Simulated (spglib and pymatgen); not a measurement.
The cell below is in an arbitrary setting: basis, origin, orientation and order of atoms are not standard.

```yaml
crystal:
  lattice:
    - [-5.88390, 1.54450, 8.43792]
    - [0.21736, 16.35869, -6.39182]
    - [-5.67973, -8.18384, 2.99496]
  atoms:
    - { symbol: Cl, position: [0.04661, 0.94509, 0.53625] }
    - { symbol: Cl, position: [0.47826, 0.32979, 0.56272] }
    - { symbol: Cl, position: [0.59354, 0.97463, 0.73712] }
    - { symbol: Cl, position: [0.99504, 0.37752, 0.31398] }
    - { symbol: Cl, position: [0.24934, 0.75432, 0.81328] }
    - { symbol: Cl, position: [0.06705, 0.45922, 0.07237] }
    - { symbol: Cl, position: [0.64722, 0.63434, 0.32846] }
    - { symbol: Cl, position: [0.33647, 0.04805, 0.45231] }
    - { symbol: Cl, position: [0.16135, 0.14220, 0.30175] }
    - { symbol: Cl, position: [0.67676, 0.77613, 0.89378] }
    - { symbol: Cl, position: [0.45645, 0.29291, 0.97507] }
    - { symbol: Cl, position: [0.03192, 0.89141, 0.76918] }
    - { symbol: Cl, position: [0.07965, 0.54721, 0.86047] }
    - { symbol: Cl, position: [0.70775, 0.36492, 0.20079] }
    - { symbol: Cl, position: [0.75018, 0.34448, 0.64578] }
    - { symbol: Cl, position: [0.84433, 0.00562, 0.38789] }
    - { symbol: Re, position: [0.25184, 0.78828, 0.37764] }
    - { symbol: Re, position: [0.49041, 0.78935, 0.43505] }
    - { symbol: Re, position: [0.54675, 0.54971, 0.89943] }
    - { symbol: Re, position: [0.49148, 0.84462, 0.25068] }
    - { symbol: S, position: [0.70355, 0.68699, 0.05861] }
    - { symbol: S, position: [0.31278, 0.00142, 0.70156] }
    - { symbol: S, position: [0.38912, 0.67290, 0.96818] }
    - { symbol: S, position: [0.37503, 0.61065, 0.23445] }
    - { symbol: Te, position: [0.60567, 0.06886, 0.46849] }
    - { symbol: Te, position: [0.02117, 0.68052, 0.27631] }
    - { symbol: Te, position: [0.38265, 0.90354, 0.88767] }
    - { symbol: Te, position: [0.77099, 0.31904, 0.33033] }
```

### Question
What is the symmetry of this crystal? Give space group, standard cell and sites.

### Answer
Tetragonal, point group -4, Pearson symbol tI56; the primitive cell holds 28 atoms. Sites, in one of the equivalent choices of origin:

Space group I-4 (No. 82); a = 11.149 Å, b = 11.149 Å, c = 13.572 Å, α = 90.00°, β = 90.00°, γ = 90.00°

```json
[
 {"atom": "Re", "site": "8g", "symmetry": "1", "x": "0.1198", "y": "0.0282", "z": "0.4265"},
 {"atom": "Te", "site": "8g", "symmetry": "1", "x": "0.2923", "y": "0.1942", "z": "0.3683"},
 {"atom": "S", "site": "8g", "symmetry": "1", "x": "0.1643", "y": "0.0382", "z": "0.5942"},
 {"atom": "Cl", "site": "8g", "symmetry": "1", "x": "0.1884", "y": "0.3729", "z": "0.3229"},
 {"atom": "Cl", "site": "8g", "symmetry": "1", "x": "0.1449", "y": "0.0515", "z": "0.2464"},
 {"atom": "Cl", "site": "8g", "symmetry": "1", "x": "0.4424", "y": "0.1776", "z": "0.0908"},
 {"atom": "Cl", "site": "8g", "symmetry": "1", "x": "0.1114", "y": "0.2268", "z": "0.0106"}
]
```

Structure: Materials Project mp-866713, relaxed with DFT. Worked out with spglib and pymatgen to 0.01 Å.
